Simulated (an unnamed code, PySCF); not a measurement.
Some isomers of C5H12O, singlet:

A. CC(C)CCO
B. CCC(O)CC
C. CCC[C@H](C)O
D. CCCCCO

Quantity: relative energy (0 K, with B3LYP-D3(BJ) harmonic zero-point energies), kJ/mol. Structures are relaxed separately at B3LYP-D3(BJ)/def2-TZVP in the unnamed code, one conformer each, not searched for the lowest. Frequencies are from the unnamed code or PySCF. Cores are frozen in the correlated levels unless marked. No spin-orbit coupling. No relativistic terms. Basis-set limits of correlation are two-point, X^-3; Hartree-Fock from the larger set. Values are relative to the lowest entry of each level; other isomers of the formula, not listed, may lie lower.

|  | r2SCAN-D4/def2-TZVPD (unnamed code + dftd4) | HSE06-D4/def2-TZVPD (unnamed code + dftd4) | MP2/aug-cc-pVTZ (unnamed code) | CCSD(T)/CBS(cc-pVTZ,cc-pVQZ) (unnamed code) |
|---|---|---|---|---|
| A | 15.6 | 14.2 | 12.8 | [?] |
| B | 1.1 | 1.3 | 1.8 | [?] |
| C | 0.0 | 0.0 | 0.0 | [?] |
| D | 18.8 | 16.3 | 19.4 | [?] |

Problem. Fill in the missing entries.

Solution. 
- A, CCSD(T)/CBS(cc-pVTZ,cc-pVQZ) (unnamed code): 13.9
- B, CCSD(T)/CBS(cc-pVTZ,cc-pVQZ) (unnamed code): 1.4
- C, CCSD(T)/CBS(cc-pVTZ,cc-pVQZ) (unnamed code): 0.0
- D, CCSD(T)/CBS(cc-pVTZ,cc-pVQZ) (unnamed code): 18.4
